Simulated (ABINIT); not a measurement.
**Worked example: self-consistent single point of Li (Im-3m, 1 atom in the cell) in ABINIT**

Computed with PBEsol, norm-conserving pseudopotentials (PseudoDojo nc-sr-04 PBEsol standard) (plane waves; ABINIT 10.0.3).

This input was run:

```
# Li, PseudoDojo nc-sr-04 PBEsol standard
pp_dirpath "./"
pseudos "Li.upf"
acell 3*1.0 Angstrom
rprim
        -1.7502350000    1.7502350000    1.7502350000
         1.7502350000   -1.7502350000    1.7502350000
         1.7502350000    1.7502350000   -1.7502350000
natom 1
ntypat 1
znucl 3
typat 1
xcart
         0.0000000000    0.0000000000    0.0000000000
      Angstrom
ecut 37 Ha
ixc -116133
occopt 7
tsmear 0.1 eV
nband 7
kptopt 1
ngkpt 11 11 11
nshiftk 1
shiftk 0 0 0
nstep 60
tolvrs 1.0e-11
prtwf 0
prtden 0
enunit 2
```

Output (repeated stretches shortened):

```
 Symmetries : space group Im -3 m (#229); Bravais cI (body-center cubic)

 -outvars: echo values of preprocessed input variables --------
            acell      1.8897261329E+00  1.8897261329E+00  1.8897261329E+00 Bohr
             ecut      3.70000000E+01 Hartree
           enunit           2
              ixc     -116133
         kptrlatt       11    0    0      0   11    0      0    0   11
          kptrlen      6.30156682E+01
            natom           1
            nband           7
            ngfft          32      32      32
             nkpt          56
            nstep          60
             nsym          48
           ntypat           1
           occopt           7
            rprim     -1.7502350000E+00  1.7502350000E+00  1.7502350000E+00
                       1.7502350000E+00 -1.7502350000E+00  1.7502350000E+00
                       1.7502350000E+00  1.7502350000E+00 -1.7502350000E+00
          spgroup         229
           tolvrs      1.00000000E-11
           tsmear      3.67493254E-03 Hartree
            typat      1
            znucl        3.00000

== DATASET  1 ==================================================================

 Real(R)+Recip(G) space primitive vectors, cartesian coordinates (Bohr,Bohr^-1):
 R(1)= -3.3074648  3.3074648  3.3074648  G(1)=  0.0000000  0.1511732  0.1511732
 R(2)=  3.3074648 -3.3074648  3.3074648  G(2)=  0.1511732  0.0000000  0.1511732
 R(3)=  3.3074648  3.3074648 -3.3074648  G(3)=  0.1511732  0.1511732  0.0000000
 Unit cell volume ucvol=  1.4472571E+02 bohr^3
 Angles (23,13,12)=  1.09471221E+02  1.09471221E+02  1.09471221E+02 degrees

 getcut: wavevector=  0.0000  0.0000  0.0000  ngfft=  32  32  32
         ecut(hartree)=     37.000   => boxcut(ratio)=   2.04198

12 -116133 1 -1 1944                          pspcod,pspxc,lmax,lloc,mmax
     nproj     2     2

   7.82578949E+00                                ecore*ucvol(ha*bohr**3)

_setup2: Arith. and geom. avg. npw (full set) are    1555.666    1555.652

--- !BeginCycle
solver: {iscf: 7, nstep: 60, nline: 4, wfoptalg: 0, }
tolerances: {tolvrs: 1.00E-11, }
...

     iter   Etot(hartree)      deltaE(h)  residm     vres2
 ETOT  1  -7.1519239979193    -7.152E+00 1.984E-02 1.867E-01
 ETOT  2  -7.1543529942323    -2.429E-03 2.282E-05 2.851E-03
 ETOT  3  -7.1543530450213    -5.079E-08 6.215E-05 1.422E-04
 ETOT  4  -7.1543530488886    -3.867E-09 2.251E-06 4.754E-06
 ETOT  5  -7.1543530489800    -9.144E-11 1.021E-05 1.574E-07
 ETOT  6  -7.1543530489846    -4.642E-12 1.868E-07 1.103E-09
 ETOT  7  -7.1543530489845     1.537E-13 1.891E-06 2.673E-12

 At SCF step    7       vres2   =  2.67E-12 < tolvrs=  1.00E-11 =>converged.

 Cartesian components of stress tensor (hartree/bohr^3)
  sigma(1 1)=  2.52979557E-05  sigma(3 2)=  0.00000000E+00
  sigma(2 2)=  2.52979557E-05  sigma(3 1)=  0.00000000E+00
  sigma(3 3)=  2.52979557E-05  sigma(2 1)=  0.00000000E+00

 ----iterations are completed or convergence reached----

 reduced coordinates (array xred) for    1 atoms
       0.000000000000      0.000000000000      0.000000000000
 cartesian forces (eV/Angstrom) at end:
    1     -0.00000000000000    -0.00000000000000    -0.00000000000000
 frms,max,avg= 0.0000000E+00 0.0000000E+00   0.000E+00  0.000E+00  0.000E+00 e/A
 length scales=  1.889726132886  1.889726132886  1.889726132886 bohr
              =  1.000000000000  1.000000000000  1.000000000000 angstroms
 Fermi (or HOMO) energy (hartree) =   0.01106   Average Vxc (hartree)=  -0.25066
 Eigenvalues (hartree) for nkpt=  56  k points:
 kpt#   1, nband=  7, wtk=  0.00075, kpt=  0.0000  0.0000  0.0000 (reduced coord)
  -1.68181   -0.11772    0.52888    0.52888    0.52888    0.69674    0.69674
      occupation numbers for kpt#   1
   2.00000    2.00000    0.00000    0.00000    0.00000    0.00000    0.00000
 prteigrs : prtvol=0 or 1, do not print more k-points.

 Fermi (or HOMO) energy (eV) =   0.30103   Average Vxc (eV)=  -6.82072
 Eigenvalues (   eV  ) for nkpt=  56  k points:
 kpt#   1, nband=  7, wtk=  0.00075, kpt=  0.0000  0.0000  0.0000 (reduced coord)
 -45.76448   -3.20330   14.39147   14.39147   14.39147   18.95916   18.95916
 prteigrs : prtvol=0 or 1, do not print more k-points.

--- !EnergyTerms
comment             : Components of total free energy in Hartree
kinetic             :  5.18344286573987E+00
hartree             :  1.80821501502321E+00
xc                  : -1.61633228955787E+00
Ewald energy        : -2.47569534719150E+00
psp_core            :  5.40732496432861E-02
local_psp           : -5.57961599074583E+00
non_local_psp       : -4.52834780057135E+00
internal            : -7.15426029766019E+00
'-kT*entropy'       : -9.27513243064832E-05
total_energy        : -7.15435304898449E+00
total_energy_eV     : -1.94679847085878E+02
band_energy         : -3.40193612346258E+00
...

-Cartesian components of stress tensor (GPa)         [Pressure= -7.4429E-01 GPa]
- sigma(1 1)=  7.44291427E-01  sigma(3 2)=  0.00000000E+00
- sigma(2 2)=  7.44291427E-01  sigma(3 1)=  0.00000000E+00
- sigma(3 3)=  7.44291427E-01  sigma(2 1)=  0.00000000E+00

 Calculation completed.
```

The run converged in 7 iterations.

The starting cell has typed, rounded lattice constants, without a prior relaxation at this level. Its lattice was rescaled by up to half a per cent.
